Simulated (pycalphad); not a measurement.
Computed with pycalphad from the COST 507 light-alloy database (1999), at 1 atm. The data set is of 1999 and partly superseded. Phase fractions are per mole of atoms.

Question: Give the equilibrium state of Mg-36.98Zn (at.%) at 402 °C.

Answer: LIQUID, fraction 0.893, with 34.2 Zn at.%; MG2ZN3, fraction 0.107, with 60.0 Zn at.%.

Question: Give the equilibrium state of Mg-36.98Zn (at.%) at 202 °C.

Answer: 
```
T = 475.00 K, P = 101325 Pa, N = 1 mol of atoms
G = -24186 J/mol, H = -2081 J/mol, S = 46.54 J/(mol K)  (SER reference)
chemical potentials (J/mol): Mg -16701, Zn -36942
phase             fraction      x(Mg)      x(Zn)
MGZN                0.7043     0.4800     0.5200
HCP_A3              0.2957     0.9880     0.0120
```

Database names, with the compositions (at.%) that they take in these runs: MG2ZN3: Zn 60 Mg 40; MGZN: Zn 52 Mg 48. HCP_A3 is hcp.
